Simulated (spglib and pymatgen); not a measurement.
A powder of Ir3Ru is tetragonal.

Simulated powder pattern, Co Kα, λ = 1.79026 Å (kinematic, ideal powder, no thermal factors, no anomalous dispersion; the 18 strongest lines at most, above 1 %, up to 2θ = 90°):

```csv
2θ (°),I/Imax (%)
26.98,1.7
30.26,5.4
38.56,1.5
47.69,100
49.75,1.6
55.62,16
55.67,32
64.68,1.6
77.87,1.0
82.61,22
82.65,11
```

Problem. Assign Miller indices and find the cell.

Solution. Centring I, a = 3.8341 Å, b = 3.8341 Å, c = 7.6751 Å, α = 90.00°, β = 90.00°, γ = 90.00°. Lines: 26.98° (002), 30.26° (101), 38.56° (110), 47.69° (112), 49.75° (103), 55.62° (004), 55.67° (200), 64.68° (211), 77.87° (213), 82.61° (204), 82.65° (220). The structure behind the pattern has space group I4/mmm (No. 139); the lines alone need not fix it.

Structure: Materials Project mp-974358, relaxed with DFT. Worked out with spglib and pymatgen to 0.01 Å.
